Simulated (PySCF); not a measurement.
Gas-phase reaction: 4 (CH3)2Si + C4H10 (n-butane) + 3 H2 = 4 (CH3)3SiH

Method: PySCF energies (xtb for GFN2) plus ideal-gas RRHO corrections (1 bar). S°(298 K) at PBE0/def2-TZVP differs from the NASA 1993 table for C4H10 (n-butane) (-9 J/mol/K); whether the harmonic model or the table's entry is off was not settled. † marks an energy on the PBE0/def2-TZVP geometry and frequencies; other levels use their own. MP2 freezes the core. 6-31G* has spherical d functions here. All species are closed-shell singlets. B3LYP is the form with VWN-RPA correlation. No R ln 2 is added for the mirror-image form of (CH3)2Si. (CH3)2Si: computed as isolated molecules; such fragments, hydroxides, amides, oligomers or adducts are transient or little studied in the gas. MP2 isn't extrapolated to the basis-set limit; its ΔH°(298 K) is -1066.3 kJ in def2-SVP and -1104.1 kJ in def2-TZVPP. The harmonic model lacks anharmonicity and excited electronic states, which grow with temperature; levels with a mode under 35 cm⁻¹ are left out. Internal rotation in (CH3)2Si, C4H10 (n-butane), (CH3)3SiH is treated as a harmonic vibration of one conformer, which makes the entropy rough.

```csv
level,"ΔE electronic, kJ","ΔH°(298 K), kJ","ΔS°(298 K), J/K","ΔG°(1000 K), kJ"
B3LYP/6-31G*,-1036,-983,-562,-417
GFN2-xTB,-875,-819,-550,-271
HF/def2-TZVP†,-1116,-1063,-554,-505
MP2/def2-SVP†,-1119,-1066,-554,-508
PBE/def2-TZVP†,-1075,-1022,-554,-464
PBE0/def2-TZVP,-1135,-1083,-554,-525
LDA/def2-TZVP†,-1182,-1130,-554,-572
ωB97M-V/def2-TZVP†,-1106,-1054,-554,-496
ωB97X-V/def2-TZVP†,-1160,-1108,-554,-550
```
ΔH° is lowest at LDA/def2-TZVP† and highest at GFN2-xTB. No reference value is set beside these.
